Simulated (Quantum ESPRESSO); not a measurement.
Electric field gradients in Cs$_{2}$InBiF$_{6}$

```yaml
crystal:
  lattice:
    - [0.00000, 4.93170, 4.93170]
    - [4.93170, 0.00000, 4.93170]
    - [4.93170, 4.93170, 0.00000]
  atoms:
    - { symbol: Cs, position: [0.75000, 0.75000, 0.75000] }
    - { symbol: Cs, position: [0.25000, 0.25000, 0.25000] }
    - { symbol: In, position: [0.50000, 0.50000, 0.50000] }
    - { symbol: Bi, position: [0.00000, 0.00000, 0.00000] }
    - { symbol: F, position: [0.76826, 0.23174, 0.23174] }
    - { symbol: F, position: [0.23174, 0.76826, 0.76826] }
    - { symbol: F, position: [0.23174, 0.76826, 0.23174] }
    - { symbol: F, position: [0.76826, 0.23174, 0.76826] }
    - { symbol: F, position: [0.23174, 0.23174, 0.76826] }
    - { symbol: F, position: [0.76826, 0.76826, 0.23174] }
```
Geometry: a computed entry of the Materials Project; it was not checked against measured cells. It is Cs2InBiF6 in Fm-3m; whether this form has been observed was not checked. Stability against distortions was not tested.

Computed: field gradients by PBE PAW (JTH datasets; density from pw.x of a modified build of Quantum ESPRESSO, gradients reconstructed from it by a script), 22.5 Ha, k-mesh 4×4×4 through Γ.

```
site                         site symmetry  Vzz (a.u.)   η_Q  ∣C_Q∣ (MHz)
---------------------------  -------------  ----------  ----  -----------
Cs (atoms 1, 2)                       -43m           0     –    0 (¹³³Cs)
In (atom 3)                           m-3m           0     –    0 (¹¹⁵In)
Bi (atom 4)                           m-3m           0     –    0 (²⁰⁹Bi)
F (atoms 5, 6, 7, 8, 9, 10)            4mm       0.579  0.00            –
```

Quadrupole moments taken as inputs (sizes, barn, from the tables of PySCF and pymatgen): ¹³³Cs 0.00343, ¹¹⁵In 0.77, ²⁰⁹Bi 0.516.

Convention: |Vzz| is the largest principal value, η_Q = (Vxx − Vyy)/Vzz, |C_Q| = |eQVzz/h|. Cores are frozen. Against all-electron runs on small test molecules, this scheme's |Vzz| missed by −6 to +4 % (−29 % in KF) on F.
